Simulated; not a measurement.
# GaN/BP: short-period superlattices, part 5 of 5

How do the layer thicknesses change the gap of GaN/BP? The crystals are GaN zinc blende(111) and BP zinc blende(111), on a common net of side 3.217 Å (+0.0 % and +0.0 % against typed lattice constants near PBE's). Layer spacings come from each crystal relaxed along the normal on that net, and the joins take bond lengths estimated from both crystals. The stacks are then relaxed. The first steps treat the bulk crystals alone. LDA has lattice constants of its own, so the true strain differs.

LDA DFT, plane waves, PAW files (the session's first sound run).

So far, gap on the k-mesh (eV): step 3 (band edges, crystal GaN zinc blende(111)) 1.60; step 5 (band edges, crystal BP zinc blende(111)) 1.12; step 10 (band edges of the superlattice, atomic layers of each crystal 4×2, k-mesh …) 0.708; step 13 (band edges of the superlattice, atomic layers of each crystal 2×4, k-mesh …) 1.09.

### 15. A repeat with changed settings: basis.ecutrho_ratio = 12

This step: LDA DFT, plane waves, PAW files; complex bands by layer matching along the plane's normal; changed: basis.ecutrho_ratio = 12.

This run repeats an earlier one, its twin (the minibands run), with one setting changed (basis.ecutrho_ratio; files written aside). It is meant to test whether the cutoff of the density is converged.

The input, input.yaml:

```yaml
crystal:
  lattice:
    - [3.217, 0.0, 0.0]
    - [-1.6085, 2.786003724, 0.0]
    - [0.0, 0.0, 7.7196090614]
  atoms:
    - { symbol: "N", position: [0.0, 0.0, -0.0008027096] }
    - { symbol: Ga, position: [0.3333333333, 0.6666666667, 0.0820480404] }
    - { symbol: P, position: [0.3333333333, 0.6666666667, 0.3805863085] }
    - { symbol: B, position: [0.6666666667, 0.3333333333, 0.4601048541] }
    - { symbol: P, position: [0.6666666667, 0.3333333333, 0.7098305954] }
    - { symbol: B, position: [0.0, 0.0, 0.798957251] }
kpoints:
  mp_grid: { grid: [12, 12, 4] }
scf:
  occupations: { method: fixed }
  max_iter: 120
hamiltonian:
  xc: lda
output:
  eigenvalues: true
  transmission:
    leads: [[0, 0]]
    kpoints: [[0.0, 0.0], [0.5, 0.0]]
    e_range: [-1.5, 2.59]
    de: 0.06
basis:
  ecutrho_ratio: 12
```

Run with:

```console
dft run input.yaml --threads 4 --pin off --max-ram 10240MiB --backend cpu --events-out ev --progress --plain --runs-dir out
```

Numbers of over 12 decimals in the logs are rounded to 6 here.

What it wrote:

```text
[...]
Crystal: 6 atoms, lattice volume = 69.188 Å³
Basis set: ecut = 420 eV, 1369 PW (Γ)
Bands: 23, of which v1, the nominal top of the filled ones, is band 17 counted from 1 (16 counted from 0)
Symmetry: 6 space group operations
[...]
k-points: 69 of 576 (time reversal used)
[...]
SCF iter   1: F=—  HF=-5835.216730 eV  |F-HF|=—  |Δ(HF+E_count)|=         —  Δρ=7.69e-3  dr2=1.32e-1  ethr=1.77e-3  ⟨swp⟩=5.0  Hψ=6902  notcnv=0  defer=234
[...]
SCF iter   8: F=-5835.182130 eV  HF=-5835.182130 eV  |F-HF|=2.92e-9  |Δ(HF+E_count)|=   6.07e-8  Δρ=5.20e-6  dr2=1.41e-8  ethr=2.94e-10  ⟨swp⟩=10.5  Hψ=7599  notcnv=0
SCF 1 converged in 8 iterations: F = -5835.182130 eV  dr2 = 1.41e-8
[...]
transmission: 11 of 22 steps passed
transmission: 22 of 22 steps passed
SCF converged after 8 iterations
Free energy (F): -5835.182130 eV
[...]
Internal energy: -5835.182130 eV  (E = F + TS)
E sigma→0 (E₀):  -5835.182130 eV
Fermi energy:    9.958141 eV
[...]
--- Band table (eV; the first three rows and the last of 69) ---
  k-point 0: bands = [... 13 lower, 8.2786, 9.0257, 9.9581, 9.9581, 11.0514, 13.5318, 13.5847, 13.5847, ... 2 higher]
  k-point 1: bands = [... 13 lower, 8.3173, 8.3173, 9.8893, 9.8893, 11.5787, 13.5641, 13.6824, 13.6824, ... 2 higher]
  k-point 2: bands = [... 13 lower, 8.3584, 8.3584, 9.8193, 9.8193, 11.9901, 13.6431, 13.7843, 13.7843, ... 2 higher]
  k-point 68: bands = [... 13 lower, 4.9482, 5.0390, 6.1811, 6.2741, 13.2488, 14.2020, 14.6776, 16.0634, ... 2 higher]
--- Transmission ---
  basis      : 85 plane waves across, 11 finite elements along
  points     : 2, as listed
[...]
crystal 0  : P2B2N1Ga1, at the sites [0, 0], period 7.7196 Å: whole cells are its period
[...]
channels       : 0.000000e0 a spin
[...]
slowest decay  : 0.1339 /Å at (0.0000, 0.0000)
```

Elapsed: 2.3 s, on 4 threads of AMD EPYC 9R45, shared host; peak memory 0.53 GiB.

Lower lead, k parallel (0, 0); values up to 1.5 1/Å, a degenerate pair printed once or twice; energies at which all values exceed this have no row. The Im kz of the slowest decaying states by energy, zero at the highest filled level on the SCF mesh:

```
energy (eV)  decay 1 (Å⁻¹)  decay 2 (Å⁻¹)  decay 3 (Å⁻¹)  decay 4 (Å⁻¹)
    -1.5000          0.236           1.26              -              -
    -1.2600          0.336           1.25              -              -
    -1.0200          0.361           1.23              -              -
    -0.7800         0.0729          0.355           1.21              -
    -0.4800          0.116          0.306           1.19              -
    -0.2400          0.134          0.197           1.17           1.48
     0.0000         0.0176          0.143           1.15           1.45
     0.2400          0.145          0.283           1.13           1.43
     0.4800          0.137          0.356           1.11           1.40
     0.7200          0.119          0.397           1.09           1.39
     1.0200         0.0591          0.427           1.06           1.38
     1.2600          0.441           1.03           1.40              -
     1.5000          0.447           1.01           1.35              -
     1.7400          0.448          0.981           1.30              -
     1.9800          0.444          0.954           1.25              -
     2.2200          0.124          0.434          0.925           1.20
     2.5200          0.190          0.413          0.886           1.14
```

Lower lead, k parallel (0.5, 0); values up to 1.5 1/Å, a degenerate pair printed once or twice; energies at which all values exceed this have no row. Im kz of the slowest decaying states against energy, zero at the highest filled level on the SCF mesh:

```
energy (eV)  decay 1 (Å⁻¹)  decay 2 (Å⁻¹)  decay 3 (Å⁻¹)  decay 4 (Å⁻¹)
    -1.5000          0.200          0.206          0.292          0.960
    -1.2600          0.233          0.281          0.291          0.921
    -1.0200          0.253          0.288          0.331          0.881
    -0.7800          0.269          0.283          0.367          0.838
    -0.4800          0.274          0.283          0.399          0.782
    -0.2400          0.264          0.291          0.418          0.733
     0.0000          0.252          0.296          0.432          0.680
     0.2400          0.238          0.299          0.443          0.622
     0.4800          0.220          0.300          0.451          0.555
     0.7200          0.197          0.298          0.456          0.477
     1.0200          0.151          0.294          0.343          0.459
     1.2600          0.191          0.291          0.460              -
     1.5000         0.0998          0.140          0.290          0.458
     1.7400          0.190          0.289          0.454              -
     1.9800          0.169          0.279          0.449              -
     2.2200         0.0109          0.257          0.442              -
     2.5200         0.0879          0.219          0.430              -
```

The energy agrees with the twin's within 2e-6 eV and the result to the printed digits, after as many cycles: the change makes no difference here.

### 16. What came out

```
gap, 4+8 layers                                    : 1.06 eV
gap, 4+2 layers                                    : 0.708 eV
gap, 2+4 layers                                    : 1.09 eV
least decay at +0.54 eV, listed points, 4+8 layers : 0.127 Å⁻¹
least decay at +0.35 eV, listed points, 4+2 layers : 0.121 Å⁻¹
least decay at +0.54 eV, listed points, 2+4 layers : 0.134 Å⁻¹
```

What this shows: The gap is smallest for 4+2 layers and largest for 2+4, a spread of 0.39 eV (0.708 to 1.09 eV). Both layers differ between these two. Thickening the second crystal alone, from 2 to 8 planes, takes the gap from 0.708 to 1.06 eV. A semilocal functional narrows gaps.

[Logs are printed without paths, hosts, clocks, repeated set-up lines and the standing remarks that a program may print on its own settings, such as how far it seeks lower states.]

[Hosts, paths, dates, database ids (printed as entryN), source tags and the programs' standing remarks are cut or masked in the printed files.]
